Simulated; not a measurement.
# Se on Pt(111): change of the work function, part 3 of 3

How does Se on the fcc site change the work function of Pt(111) as the layer fills?

Plane-wave DFT, PBE, built-in PAW.

So far, work function, upper face (eV): step 2 (the clean slab) 5.70; step 3 (17 atoms, coverage 0.25 ML, cell 2x2) 4.60.

### Step 4. Adsorbate added, k-mesh 12×12×1, coverage 1 ML

System of this step: Se/Pt(111). The cell holds 5 atoms: 4 Pt and 1 Se. Cell: a = 2.772 Å, b = 2.772 Å, c = 27.001 Å, α = 90.0°, β = 90.0°, γ = 60.0°. Vacuum lies along c.

Another coverage, to see how the dipoles act on each other as their distance changes.

input.yaml reads:

```yaml
crystal:
  lattice:
    - [2.7718585823, 0.0, 0.0]
    - [1.3859292911, 2.4004999479, 0.0]
    - [0.0, 0.0, 27.0011193175]
  atoms:
    - { symbol: Pt, position: [0.0, 0.0, 0.3333195152] }
    - { symbol: Pt, position: [0.3333333333, 0.3333333333, 0.4171387461] }
    - { symbol: Pt, position: [0.6666666667, 0.6666666667, 0.5025707419] }
    - { symbol: Pt, position: [0.0, 0.0, 0.5890679313] }
    - { symbol: Se, position: [0.3333333333, 0.3333333333, 0.6666804848] }
kpoints:
  mp_grid: { grid: [12, 12, 1] }
hamiltonian:
  xc: pbe
scf:
  occupations: { method: fermi_dirac, width: 0.1 }
  convergence: { dr2_threshold: 1.0e-08 }
efield:
  axis: 3
  dipole_correction: true
  ramp_position: 0.97
  ramp_width: 0.06
relax:
  f_tol: 0.02
  max_steps: 60
  constraints: [{ sites: [0, 1] }]
output:
  write_potential: true
  write_density: true
  volumetric_format: npy
```

On the command line:

```
$ dft run input.yaml --threads 4 --pin off --max-ram 6144MiB --backend cpu --events-out ev --progress --plain --runs-dir out
```

Numbers of over 12 decimals in the logs are rounded to 6 here.

Output:

```text
[...]
Crystal: 5 atoms, lattice volume = 179.661 Å³
Basis set: ecut = 420 eV, 3511 PW (Γ), exchange–correlation on 40×40×384 points (8 copies of the dense FFT grid, shifted against one another)
Bands: 53, of which v1, the nominal top of the filled ones, is band 44 counted from 1 (43 counted from 0)
Symmetry: 6 space group operations
[...]
k-points: 19 of 144 (time reversal used)
[...]
SCF iter   1: F=—  HF=-55559.852735 eV  |F-HF|=—  |Δ(HF+E_count)|=         —  Δρ=9.86e-3  dr2=1.55e0  ethr=1.77e-3  p=0.058 e·Å  D=5.80e-2 V/Å  ΔV_dip=-1.57 eV  dr2_dipole=1.01e-3  V_vac-E_F(+/−)=3.64/5.21 eV  ⟨swp⟩=9.2  Hψ=4511  notcnv=0  defer=17
[...]
SCF iter  11: F=-55559.810886 eV  HF=-55559.810886 eV  |F-HF|=6.49e-9  |Δ(HF+E_count)|=   1.37e-8  Δρ=8.44e-7  dr2=3.03e-9  ethr=1.14e-11  p=0.070 e·Å  D=7.08e-2 V/Å  ΔV_dip=-1.91 eV  dr2_dipole=9.78e-12  V_vac-E_F(+/−)=3.78/5.69 eV  ⟨swp⟩=8.0  Hψ=7622  notcnv=0
SCF 1 converged in 11 iterations: F = -55559.810886 eV  dr2 = 3.03e-9
[...]
relax step   1: F+E_penalty+E_count = -55559.81088611 eV  Δ(F+E_penalty+E_count) = +0.000e0 eV  max|allowed force component| = 4.642e-1 eV/Å  Δτ_max = 0.0000 Å  (11 SCF iters, accepted)
[...]
SCF iter  10: F=-55559.829956 eV  HF=-55559.829956 eV  |F-HF|=7.95e-9  |Δ(HF+E_count)|=   5.02e-8  Δρ=7.97e-7  dr2=2.27e-9  ethr=1.14e-11  p=0.068 e·Å  D=6.87e-2 V/Å  ΔV_dip=-1.85 eV  dr2_dipole=4.29e-12  V_vac-E_F(+/−)=3.85/5.71 eV  ⟨swp⟩=9.7  Hψ=6823  notcnv=0
SCF 2 converged in 10 iterations: F = -55559.829956 eV  dr2 = 2.27e-9
[...]
relax step   2: F+E_penalty+E_count = -55559.82995578 eV  Δ(F+E_penalty+E_count) = -1.907e-2 eV  max|allowed force component| = 2.804e-1 eV/Å  Δτ_max = 0.1922 Å  (10 SCF iters, accepted)
SCF iter   1: F=—  HF=-55559.838581 eV  |F-HF|=—  |Δ(HF+E_count)|=         —  Δρ=2.87e-3  dr2=1.78e-2  ethr=4.70e-4  p=0.068 e·Å  D=6.87e-2 V/Å  ΔV_dip=-1.85 eV  dr2_dipole=3.37e-3  V_vac-E_F(+/−)=3.84/5.70 eV  ⟨swp⟩=4.2  Hψ=2290  notcnv=0  defer=20
[...]
SCF iter   9: F=-55559.836781 eV  HF=-55559.836781 eV  |F-HF|=1.72e-9  |Δ(HF+E_count)|=   2.66e-9  Δρ=9.20e-7  dr2=4.73e-9  ethr=1.14e-11  p=0.067 e·Å  D=6.78e-2 V/Å  ΔV_dip=-1.83 eV  dr2_dipole=9.17e-11  V_vac-E_F(+/−)=3.87/5.70 eV  ⟨swp⟩=9.9  Hψ=6915  notcnv=0
SCF 3 converged in 9 iterations: F = -55559.836781 eV  dr2 = 4.73e-9
relax step   3: F+E_penalty+E_count = -55559.83678111 eV  Δ(F+E_penalty+E_count) = -6.825e-3 eV  max|allowed force component| = 2.819e-2 eV/Å  Δτ_max = 0.0654 Å  (9 SCF iters, accepted)
SCF iter   1: F=—  HF=-55559.836703 eV  |F-HF|=—  |Δ(HF+E_count)|=         —  Δρ=3.27e-4  dr2=1.70e-3  ethr=1.26e-6  p=0.067 e·Å  D=6.78e-2 V/Å  ΔV_dip=-1.83 eV  dr2_dipole=6.89e-4  V_vac-E_F(+/−)=3.87/5.70 eV  ⟨swp⟩=2.5  Hψ=1948  notcnv=0  defer=21
[...]
SCF iter   7: F=-55559.836932 eV  HF=-55559.836932 eV  |F-HF|=9.24e-10  |Δ(HF+E_count)|=   3.63e-8  Δρ=1.09e-6  dr2=8.00e-9  ethr=1.14e-11  p=0.067 e·Å  D=6.74e-2 V/Å  ΔV_dip=-1.82 eV  dr2_dipole=1.58e-9  V_vac-E_F(+/−)=3.88/5.70 eV  ⟨swp⟩=8.9  Hψ=6986  notcnv=0
SCF 4 converged in 7 iterations: F = -55559.836932 eV  dr2 = 8.00e-9
relax step   4: F+E_penalty+E_count = -55559.83693152 eV  Δ(F+E_penalty+E_count) = -1.504e-4 eV  max|allowed force component| = 3.894e-3 eV/Å  Δτ_max = 0.0052 Å  (7 SCF iters, accepted)
[...]
SCF converged after 7 iterations
Free energy (F): -55559.836932 eV
[...]
Internal energy: -55559.616404 eV  (E = F + TS)
E sigma→0 (E₀):  -55559.726668 eV
Entropy (-TS):   -0.220527 eV (-44.105 meV/atom)
Fermi energy:    6.526543 eV
Dipole field:    D = 0.067465 V/Å  (p = 0.066984 e·Å, saw-weighted, corrected)
Work function:   Φ+ = 3.8789 eV   Φ− = 5.7005 eV
[...]
--- Forces (eV/Å), atoms counted from 1 ---
  atom   1  Pt     0.00000000     0.00000000    -0.54195633
  atom   2  Pt     0.00000000     0.00000000     0.54169787
  atom   3  Pt     0.00000000     0.00000000    -0.00088622
  atom   4  Pt    -0.00000000    -0.00000000    -0.00278377
  atom   5  Se     0.00000000    -0.00000000     0.00389444
  max |Σ_I F_I| component: 3.40e-5 eV/Å
--- Band table (eV; the first three rows and the last of 19) ---
  k-point 0: bands = [... 40 lower, 5.0717, 5.0717, 5.6549, 5.6549, 6.4019, 6.4019, 6.5877, 8.9805, ... 5 higher]
  k-point 1: bands = [... 40 lower, 5.0551, 5.0589, 5.4621, 5.6606, 6.1377, 6.4124, 7.6291, 9.1063, ... 5 higher]
  k-point 2: bands = [... 40 lower, 4.6810, 5.0220, 5.4054, 5.6526, 6.4331, 6.7149, 7.1402, 8.6651, ... 5 higher]
  k-point 18: bands = [... 40 lower, 5.5540, 6.0910, 6.1235, 6.1945, 7.1208, 10.7775, 11.2326, 11.5475, ... 5 higher]
--- Relaxed structure (4 steps of the walk, 4 accepted, 0 SCFs on fresh bases) ---
  F+E_penalty+E_count = -55559.83693152 eV   max|allowed force component| = 3.894e-3 eV/Å
  atoms:
[...]
- { symbol: Pt, position: [0.333333, 0.333333, 0.417139] }
    - { symbol: Pt, position: [0.666667, 0.666667, 0.503201] }
[...]
- { symbol: Se, position: [0.333333, 0.333333, 0.672259] }
```

Elapsed: 14 s, on 4 threads of Arm Neoverse V2, shared host; peak memory 0.57 GiB; 56 s of CPU time.

Relaxation path:

| step | energy less that of the first step (eV) | largest force component (eV/Å) |
| --- | --- | --- |
| 1 | 0.0000 | 0.4642 |
| 2 | -0.0191 | 0.2804 |
| 3 | -0.0259 | 0.0282 |
| 4 | -0.0260 | 0.0039 |

Forces are held to the 6 operations that the run works with; a distortion that breaks them can't arise in this run.

The atoms that moved most (Å):

| atom | dx | dy | dz | length |
| --- | --- | --- | --- | --- |
| Se5 | 0.000 | 0.000 | 0.151 | 0.151 |
| Pt4 | 0.000 | 0.000 | 0.052 | 0.052 |
| Pt3 | 0.000 | 0.000 | 0.017 | 0.017 |

Final coordinates:

```xyz
5
Lattice="2.7719 0.0000 0.0000 1.3859 2.4005 0.0000 0.0000 0.0000 27.0011" Properties=species:S:1:pos:R:3
Pt    0.0000    0.0000    9.0000
Pt    1.3859    0.8002   11.2632
Pt    2.7719    1.6003   13.5870
Pt    0.0000    0.0000   15.9573
Se    1.3859    0.8002   18.1518
```

Numbers from this step:

| Property | Result |
| --- | --- |
| energy at zero smearing | -55559.7267 eV |
| work function, upper face | 3.879 eV |
| work function, lower face | 5.701 eV |
| dipole along the normal | 0.06698 e·Å |
| step between the vacuum levels | -1.822 eV |

Running mean over 2.263 Å of the planar mean; the ramp of the sawtooth is left out. Table of electron's electrostatic potential energy less the Fermi level by z:

z (Å), electron's electrostatic potential energy less the Fermi level (eV) and a bar from the least value:
```
      3.5        5.7 ##############################
      4.0        5.7 ##############################
      4.5        5.7 ##############################
      5.0        5.7 ##############################
      5.5        5.7 ##############################
      6.0        5.6 ##############################
      6.5        5.4 ##############################
      7.0        4.6 ############################
      7.5        1.2 #######################
      8.0       -5.0 #############
      8.5       -9.9 ####
      9.0      -11.6 ##
      9.5      -11.9 #
     10.0      -12.0 #
     10.5      -12.1 #
     11.0      -12.1 #
     11.5      -12.1 #
     12.0      -11.7 ##
     12.5      -11.5 ##
     13.0      -11.8 #
     13.5      -12.1 #
     14.0      -11.8 #
     14.5      -11.1 ###
     15.0      -11.1 ###
     15.5      -11.9 #
     16.0      -12.5 
     16.5      -12.7 
     17.0      -10.6 ###
     17.5       -7.6 ########
     18.0       -6.4 ##########
     18.5       -5.4 ############
     19.0       -3.0 ################
     19.5        0.0 #####################
     20.0        2.5 #########################
     20.5        3.6 ###########################
     21.0        3.8 ###########################
     21.5        3.9 ###########################
     22.0        3.9 ###########################
     22.5        3.9 ###########################
     23.0        3.9 ###########################
     23.5        3.9 ###########################
```

The relaxation took 4 steps and lowered the energy by 0.026 eV; the largest force on the free atoms ends at 0.0039 eV/Å.

The covered face has 3.88 eV, -1.82 eV against the clean one; the bare back face has moved by +0.03 eV, a measure of how thin the slab is.

### Step 5. Work function against coverage

This step: plane-wave DFT, PBE, built-in PAW; work function against coverage.

The runs are now put side by side.

Numbers from this step:

```
work function of the clean face     : 5.703 eV
largest change of the work function : -1.824 eV
```

The work function of the covered face by coverage:

| coverage (adsorbates/nm²) | work function of the covered face (eV) |
| --- | --- |
| 0.00 | 5.70 |
| 3.76 | 4.60 |
| 15.03 | 3.88 |

The dipole per adsorbate comes from the change of the cell's dipole. Coverage, by row:

| coverage (1/nm²) | coverage (ML) | work function (eV) | change (eV) | dipole per adsorbate, positive end outwards (debye) | mean height of the added atoms over the highest substrate atom (Å) |
| --- | --- | --- | --- | --- | --- |
| 3.757 | 0.25 | 4.602 | -1.101 | 0.791 | 1.763 |
| 15.03 | 1 | 3.879 | -1.824 | 0.327 | 2.194 |

### Step 6. Summary of results

```
work function of the clean face                        : 5.70 eV
work function at 0.25 ML                               : 4.60 eV
work function at 1 ML                                  : 3.88 eV
dipole per adsorbate at 0.25 ML, positive end outwards : 0.79 D
```

**Reading.** Se lowers the work function of Pt(111) at the lowest coverage, by 1.10 eV: the adsorbate layer has its positive end outwards. An electronegative adsorbate that lowers the work function shows that charge transfer alone doesn't fix the sign: the pushed-back electron tail of the metal and the adsorbate's own polarisation count too. At the highest coverage the adsorbates are pressed to about 2.8 Å, closer than unbonded atoms of this kind usually come, so a real layer may not reach it. The slab has 4 layers, at the tabulated experimental lattice constant, one starting site was run, and quantum-size effects of a slab this thin can reach one or two tenths of an eV.

[Logs are printed without paths, hosts, clocks, repeated set-up lines and the standing remarks that a program may print on its own settings, such as how far it seeks lower states.]

[Hosts, paths, dates, database ids (printed as entryN), source tags and the programs' standing remarks are cut or masked in the printed files.]

[Maps of the electrostatic potential energy from the program leave out the sawtooth potential of an applied field or a dipole correction, so their vacuum need not be flat; planar profiles and work functions include it.]
